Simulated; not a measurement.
# Decaying states in the gap of SrSO, part 2 of 2

Wanted: the relaxed cell of SrSO, its band edges and its decay constants. It is built by putting S for part of the O in the SrO2 structure of space group I4/mmm, with the volume rescaled by atomic radii. The parent structure comes from the Materials Project.

r2SCAN DFT, plane waves, PAW files (the session's first sound run).

So far, gap on the k-mesh (eV): step 3 (band edges, r2SCAN) 1.45; step 4 (complex bands, r2SCAN) 1.39; step 5 (band edges at another level, cutoff 420 eV, PBEsol) 0.917; step 6 (complex bands at another level, cutoff 420 eV, PBEsol) 0.862.

The structure was built from a prototype and need not be the compound's stable phase.

### 7. A repeat with changed settings

This step: r2SCAN DFT, plane waves, PAW files; complex bands by layer matching along the plane's normal; changed: output.transmission.e_range = [-0.1, 0.1], output.transmission.de = 0.035.

This run repeats an earlier one, its twin (the complex run, plane (100)), with two settings changed (output.transmission.e_range, output.transmission.de; files written aside). It is meant to test what the energy window and step decide. Where the input is shown as a difference, that is against the step before, not the twin.

input.yaml

```yaml
crystal:
  lattice:
    - [4.15311215, 0.0, 0.0]
    - [0.0, 7.234472837, 0.0]
    - [2.076556075, 3.617236419, 2.076556075]
  atoms:
    - { symbol: Sr, position: [0.0, 0.9616326668, 0.0] }
    - { symbol: S, position: [0.0, 0.4035464785, 0.0] }
    - { symbol: O, position: [0.0, 0.6348208547, 0.0] }
kpoints:
  mp_grid: { grid: [12, 12, 12] }
scf:
  occupations: { method: fixed }
hamiltonian:
  xc: r2scan
output:
  eigenvalues: true
  transmission:
    leads: [[0, 0]]
    kpoints: [[0.0, 0.0], [0.0, -0.3646], [0.5, 0.0]]
    e_range: [-0.1, 0.1]
    de: 0.035
```

On the command line:

```bash
$ dft run input.yaml --threads 2 --pin off --max-ram 4096MiB --backend cpu --events-out ev --progress --plain --runs-dir out
```

Elapsed: 24 s, on 2 threads of Intel Xeon Platinum 8488C (Sapphire Rapids), shared host; peak memory 0.74 GiB.

This step gave:

| Item | Value |
| --- | --- |
| free energy | -5032.1194 eV |
| Fermi energy | 6.851 eV |
| gap on the k-mesh | 1.393 eV |
| level to which the leads are filled | 0.6967 eV from the Fermi level |

K parallel (0, 0); values up to 1.5 1/Å, a degenerate pair printed once or twice; energies at which all values exceed this have no row. Im kz of the slowest decaying states against energy, zero at the highest filled level on the SCF mesh:

| energy (eV) | decay 1 (Å⁻¹) | decay 2 (Å⁻¹) | decay 3 (Å⁻¹) | decay 4 (Å⁻¹) |
| --- | --- | --- | --- | --- |
| -0.1000 | 0.288 | 0.480 | 0.491 | 0.529 |
| -0.0650 | 0.289 | 0.479 | 0.493 | 0.525 |
| -0.0300 | 0.290 | 0.478 | 0.494 | 0.522 |
| 0.0050 | 0.0262 | 0.0418 | 0.291 | 0.477 |
| 0.0400 | 0.0708 | 0.115 | 0.292 | 0.476 |
| 0.0750 | 0.0956 | 0.155 | 0.293 | 0.474 |

K parallel (0, 0). Re kz of states that move upwards against energy, zero at the highest filled level on the SCF mesh:

| energy (eV) | channel 1 (Å⁻¹) | channel 2 (Å⁻¹) |
| --- | --- | --- |
| -0.1000 | 1.32 | 1.40 |
| -0.0650 | 1.36 | 1.42 |
| -0.0300 | 1.41 | 1.45 |
| 0.0050 | - | - |
| 0.0400 | - | - |
| 0.0750 | - | - |

K parallel (0, -0.3646); values up to 1.5 1/Å, a degenerate pair printed once or twice; energies at which all values exceed this have no row. Table of Im kz of the slowest decaying states by energy, zero at the highest filled level on the SCF mesh:

| energy (eV) | decay 1 (Å⁻¹) | decay 2 (Å⁻¹) | decay 3 (Å⁻¹) | decay 4 (Å⁻¹) |
| --- | --- | --- | --- | --- |
| -0.1000 | 0.163 | 0.254 | 0.285 | 0.449 |
| -0.0650 | 0.173 | 0.257 | 0.302 | 0.453 |
| -0.0300 | 0.182 | 0.259 | 0.316 | 0.456 |
| 0.0050 | 0.190 | 0.261 | 0.329 | 0.459 |
| 0.0400 | 0.197 | 0.263 | 0.341 | 0.462 |
| 0.0750 | 0.203 | 0.265 | 0.352 | 0.464 |

K parallel (0.5, 0); values up to 1.5 1/Å, a degenerate pair printed once or twice; energies at which all values exceed this have no row. Im kz of the slowest decaying states against energy, zero at the highest filled level on the SCF mesh:

| energy (eV) | decay 1 (Å⁻¹) | decay 2 (Å⁻¹) | decay 3 (Å⁻¹) | decay 4 (Å⁻¹) |
| --- | --- | --- | --- | --- |
| -0.1000 | 0.318 | 0.766 | 0.780 | 0.806 |
| -0.0650 | 0.339 | 0.757 | 0.780 | 0.804 |
| -0.0300 | 0.359 | 0.748 | 0.780 | 0.802 |
| 0.0050 | 0.376 | 0.740 | 0.779 | 0.800 |
| 0.0400 | 0.391 | 0.732 | 0.779 | 0.798 |
| 0.0750 | 0.405 | 0.725 | 0.778 | 0.797 |

### 8. A repeat with changed settings: output.transmission.temperature = 400.0

This step: r2SCAN DFT, plane waves, PAW files; complex bands by layer matching along the plane's normal; changed: output.transmission.temperature = 400.0.

This run repeats an earlier one, its twin (the complex run, plane (100)), with one setting changed (output.transmission.temperature; files written aside). It is meant to test how the leads' temperature enters. Where the input is shown as a difference, that is against the step before, not the twin.

Changes to input.yaml since step 7:

```diff
@@ -20,3 +20,4 @@
     kpoints: [[0.0, 0.0], [0.0, -0.3646], [0.5, 0.0]]
-    e_range: [-0.1, 0.1]
-    de: 0.035
+    e_range: [-1.0, 2.39]
+    de: 0.06
+    temperature: 400.0
```

Elapsed: 92 s, on 2 threads; peak memory 1.1 GiB; 2.5 min of CPU time.

This step gave:

```yaml
decay_constant_at_the_filling_level_zone_centre: 0.2179 Å⁻¹
decay_constant_at_the_filling_level_slowest_listed_point: 0.2179 Å⁻¹
```

K parallel (0, 0); values up to 1.5 1/Å, a degenerate pair printed once or twice; energies at which all values exceed this have no row. The Im kz of the slowest decaying states by energy, zero at the highest filled level on the SCF mesh:

| energy (eV) | decay 1 (Å⁻¹) | decay 2 (Å⁻¹) | decay 3 (Å⁻¹) | decay 4 (Å⁻¹) |
| --- | --- | --- | --- | --- |
| -1.00 | 0.177 | 0.383 | 0.495 | 0.624 |
| -0.88 | 0.209 | 0.416 | 0.494 | 0.613 |
| -0.76 | 0.231 | 0.439 | 0.493 | 0.601 |
| -0.58 | 0.255 | 0.461 | 0.490 | 0.582 |
| -0.46 | 0.267 | 0.472 | 0.488 | 0.569 |
| -0.34 | 0.276 | 0.480 | 0.486 | 0.556 |
| -0.22 | 0.283 | 0.483 | 0.486 | 0.543 |
| -0.04 | 0.290 | 0.478 | 0.493 | 0.523 |
| 0.02 | 0.0507 | 0.0820 | 0.292 | 0.476 |
| 0.08 | 0.0985 | 0.160 | 0.293 | 0.474 |
| 0.20 | 0.149 | 0.243 | 0.295 | 0.467 |
| 0.32 | 0.179 | 0.295 | 0.296 | 0.455 |
| 0.50 | 0.206 | 0.295 | 0.348 | 0.431 |
| 0.62 | 0.215 | 0.293 | 0.373 | 0.412 |
| 0.74 | 0.219 | 0.291 | 0.391 | 0.393 |
| 0.86 | 0.219 | 0.287 | 0.368 | 0.409 |
| 1.04 | 0.211 | 0.281 | 0.328 | 0.427 |
| 1.16 | 0.200 | 0.275 | 0.296 | 0.436 |
| 1.28 | 0.184 | 0.260 | 0.269 | 0.443 |
| 1.40 | 0.162 | 0.217 | 0.261 | 0.427 |
| 1.58 | 0.0875 | 0.141 | 0.247 | 0.398 |
| 1.70 | 0.0892 | 0.237 | 0.377 | 0.456 |
| 1.82 | 0.225 | 0.354 | 0.457 | 0.470 |
| 1.94 | 0.211 | 0.330 | 0.457 | 0.464 |
| 2.12 | 0.186 | 0.290 | 0.455 | 0.456 |
| 2.24 | 0.166 | 0.258 | 0.448 | 0.454 |
| 2.36 | 0.140 | 0.222 | 0.441 | 0.451 |

K parallel (0, 0). Table of Re kz of states that move upwards by energy, zero at the highest filled level on the SCF mesh:

| energy (eV) | channel 1 (Å⁻¹) | channel 2 (Å⁻¹) |
| --- | --- | --- |
| -1.00 | 0.646 | 1.02 |
| -0.82 | 0.795 | 1.09 |
| -0.70 | 0.882 | 1.14 |
| -0.52 | 1.01 | 1.21 |
| -0.34 | 1.13 | 1.28 |
| -0.22 | 1.22 | 1.33 |
| -0.04 | 1.40 | 1.44 |
| 0.02 | - | - |
| 0.14 | - | - |
| 0.26 | - | - |
| 0.44 | - | - |
| 0.62 | - | - |
| 0.74 | - | - |
| 0.92 | - | - |
| 1.10 | - | - |
| 1.22 | - | - |
| 1.40 | - | - |
| 1.58 | - | - |
| 1.70 | -1.40 | - |
| 1.88 | -1.42 | -1.29 |
| 2.06 | -1.35 | -1.21 |
| 2.18 | -1.32 | -1.17 |
| 2.36 | -1.27 | -1.10 |

K parallel (0, -0.3646); values up to 1.5 1/Å, a degenerate pair printed once or twice; energies at which all values exceed this have no row. Table of Im kz of the slowest decaying states by energy, zero at the highest filled level on the SCF mesh:

| energy (eV) | decay 1 (Å⁻¹) | decay 2 (Å⁻¹) | decay 3 (Å⁻¹) | decay 4 (Å⁻¹) |
| --- | --- | --- | --- | --- |
| -1.00 | 0.301 | 0.546 | 0.642 | 0.653 |
| -0.82 | 0.0277 | 0.0661 | 0.547 | 0.632 |
| -0.64 | 0.160 | 0.323 | 0.545 | 0.619 |
| -0.52 | 0.195 | 0.372 | 0.541 | 0.609 |
| -0.34 | 0.228 | 0.416 | 0.532 | 0.593 |
| -0.16 | 0.143 | 0.249 | 0.251 | 0.442 |
| 0.02 | 0.193 | 0.262 | 0.335 | 0.460 |
| 0.20 | 0.220 | 0.269 | 0.382 | 0.472 |
| 0.32 | 0.230 | 0.272 | 0.404 | 0.463 |
| 0.50 | 0.238 | 0.272 | 0.428 | 0.436 |
| 0.68 | 0.237 | 0.269 | 0.404 | 0.445 |
| 0.86 | 0.227 | 0.262 | 0.368 | 0.452 |
| 1.04 | 0.206 | 0.251 | 0.328 | 0.424 |
| 1.16 | 0.180 | 0.241 | 0.298 | 0.403 |
| 1.34 | 0.0924 | 0.221 | 0.255 | 0.369 |
| 1.52 | 0.191 | 0.214 | 0.330 | 0.470 |
| 1.70 | 0.139 | 0.171 | 0.286 | 0.469 |
| 1.88 | 0.113 | 0.238 | 0.466 | 0.469 |
| 2.00 | 0.0373 | 0.204 | 0.463 | 0.464 |
| 2.18 | 0.147 | 0.456 | 0.458 | 0.548 |
| 2.36 | 0.0559 | 0.447 | 0.451 | 0.536 |

K parallel (0, -0.3646). The Re kz of states that move upwards by energy, zero at the highest filled level on the SCF mesh:

| energy (eV) | channel 1 (Å⁻¹) | channel 2 (Å⁻¹) | channel 3 (Å⁻¹) | channel 4 (Å⁻¹) |
| --- | --- | --- | --- | --- |
| -1.00 | -0.187 | 1.08 | - | - |
| -0.88 | -0.290 | -0.0984 | 0.574 | 1.14 |
| -0.76 | 0.836 | 1.20 | - | - |
| -0.58 | 1.08 | 1.29 | - | - |
| -0.46 | 1.22 | 1.36 | - | - |
| -0.34 | 1.41 | 1.46 | - | - |
| -0.22 | - | - | - | - |
| -0.04 | - | - | - | - |
| 0.02 | - | - | - | - |
| 0.08 | - | - | - | - |
| 0.20 | - | - | - | - |
| 0.32 | - | - | - | - |
| 0.50 | - | - | - | - |
| 0.62 | - | - | - | - |
| 0.74 | - | - | - | - |
| 0.86 | - | - | - | - |
| 1.04 | - | - | - | - |
| 1.16 | - | - | - | - |
| 1.28 | - | - | - | - |
| 1.40 | -1.47 | - | - | - |
| 1.58 | -1.31 | - | - | - |
| 1.70 | -1.24 | - | - | - |
| 1.82 | -1.18 | - | - | - |
| 1.94 | -1.12 | 0.135 | - | - |
| 2.12 | -1.41 | -1.02 | 0.254 | - |
| 2.24 | -1.36 | -0.956 | 0.328 | - |
| 2.36 | -1.33 | -0.877 | 0.412 | - |

K parallel (0.5, 0); values up to 1.5 1/Å, a degenerate pair printed once or twice; energies at which all values exceed this have no row. Table of Im kz of the slowest decaying states by energy, zero at the highest filled level on the SCF mesh:

| energy (eV) | decay 1 (Å⁻¹) | decay 2 (Å⁻¹) | decay 3 (Å⁻¹) | decay 4 (Å⁻¹) |
| --- | --- | --- | --- | --- |
| -1.000 | 0.135 | 0.707 | 0.844 | 0.943 |
| -0.820 | 0.732 | 0.837 | 0.926 | 0.993 |
| -0.580 | 0.760 | 0.826 | 0.911 | 0.922 |
| -0.400 | 0.773 | 0.817 | 0.863 | 0.911 |
| -0.220 | 0.211 | 0.779 | 0.798 | 0.815 |
| 0.020 | 0.383 | 0.736 | 0.779 | 0.800 |
| 0.200 | 0.446 | 0.702 | 0.774 | 0.790 |
| 0.380 | 0.486 | 0.677 | 0.766 | 0.781 |
| 0.620 | 0.522 | 0.652 | 0.752 | 0.768 |
| 0.800 | 0.540 | 0.638 | 0.739 | 0.758 |
| 0.980 | 0.553 | 0.625 | 0.724 | 0.747 |
| 1.220 | 0.565 | 0.610 | 0.701 | 0.732 |
| 1.400 | 0.572 | 0.599 | 0.681 | 0.721 |
| 1.580 | 0.575 | 0.588 | 0.661 | 0.709 |
| 1.820 | 0.572 | 0.574 | 0.632 | 0.693 |
| 2.000 | 0.559 | 0.564 | 0.615 | 0.680 |
| 2.180 | 0.541 | 0.545 | 0.605 | 0.666 |

The temperature enters the conductance and not T(E) itself. No conductance was computed here for it to change.

### 9. Summary of results

* band gap: 1.39 eV
* least decay constant at mid-gap, normal to (100): 0.218 Å⁻¹
* least decay constant, PBEsol: 0.175 Å⁻¹

**Reading.** With r2SCAN, the slowest decay at the wavevectors tried is κ = 0.218 Å⁻¹, normal to (100). Through such a film the transmission near mid-gap falls as exp(−2κd), a factor of ten every 5.3 Å. A free electron under a barrier of half the gap would need a mass of 0.26 mₑ to decay at this rate. With PBEsol the gap goes from 1.39 to 0.856 eV and the decay constant, over the first 2 listed wavevectors, from 0.218 to 0.175 Å⁻¹. The compound is made up by substitution; its stability against other phases and against distortions of the cell's symmetry was not tested. r2SCAN still narrows gaps, if less than LDA and GGA do, so real decay constants are likely larger.

[Logs are printed without paths, hosts, clocks, repeated set-up lines and the standing remarks that a program may print on its own settings, such as how far it seeks lower states.]

[Hosts, paths, dates, database ids (printed as entryN), source tags and the programs' standing remarks are cut or masked in the printed files.]

[New means built here by substitution; the compound itself may be known and measured.]
